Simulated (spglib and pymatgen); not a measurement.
**HfMnF6 in Fm-3m**

Space group Fm-3m (No. 225); a = b = c = 8.1784 Å, α = β = γ = 90.00°

| atom | site | symmetry | x | y | z |
|---|---|---|---|---|---|
| Hf | 4b | m-3m | 0.5000 | 0.5000 | 0.5000 |
| Mn | 4a | m-3m | 0.0000 | 0.0000 | 0.0000 |
| F | 24e | 4m.m | 0.0000 | 0.0000 | 0.2568 |

**Question.** How many optical modes are there at Γ, of which symmetry, and which show in IR and Raman spectra?

**Answer.** Point group m-3m, 8 atoms in the primitive cell, 24 modes. Γ = A1g + Eg + T1g + T2g + 4T1u + T2u. Acoustic: T1u. IR active: 3T1u. Raman active: A1g + Eg + T2g. Silent: T1g + T2u. (Labels as in phonopy's character tables, standard setting.)

**Question.** State what symmetry allows for the dielectric, piezoelectric and elastic tensors.

**Answer.** 
| Item | Result |
|---|---|
| Point group | m-3m |
| Centre of inversion | yes |
| Chiral (Sohncke) group | no |
| Spontaneous polarisation | forbidden |
| Dielectric tensor | 1 independent; non-zero ε11, ε22, ε33 |
| Piezoelectric tensor | all zero |
| Elastic tensor | 3 independent; non-zero C11, C12, C13, C22, C23, C33, C44, C55, C66 |

(Cartesian frame: a along x, b in the xy plane; Voigt indices.)

Structure: Materials Project mp-1205992, relaxed with DFT. By spglib and pymatgen, symprec 0.01 Å.
